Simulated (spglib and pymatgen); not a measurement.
**Cr3Ga4 in C2/m**

Space group C2/m (No. 12); a = 10.057 Å, b = 7.857 Å, c = 7.866 Å, α = γ = 90.00°, β = 104.80°

| atom | site | symmetry | x | y | z |
|---|---|---|---|---|---|
| Cr | 2a | 2/m | 0.0000 | 0.0000 | 0.0000 |
| Cr | 4i | m | 0.0058 | 0.5000 | 0.3378 |
| Cr | 4i | m | 0.2300 | 0.0000 | 0.6609 |
| Cr | 8j | 1 | 0.3539 | 0.3145 | 0.1426 |
| Ga | 4i | m | 0.2870 | 0.0000 | 0.0979 |
| Ga | 4i | m | 0.0477 | 0.0000 | 0.3516 |
| Ga | 8j | 1 | 0.0996 | 0.2886 | 0.1552 |
| Ga | 8j | 1 | 0.3481 | 0.1962 | 0.4409 |

**Question.** Do the factor-group analysis of the Γ-point phonons.

**Answer.** Point group 2/m, 21 atoms in the primitive cell, 63 modes. Γ = 17Ag + 13Bg + 14Au + 19Bu. Acoustic: Au + 2Bu. IR active: 13Au + 17Bu. Raman active: 17Ag + 13Bg. Silent: none. (Labels as in phonopy's character tables, standard setting.)

Coordinates from mp-18654 of the Materials Project (computed, not measured). By spglib and pymatgen, symprec 0.01 Å.
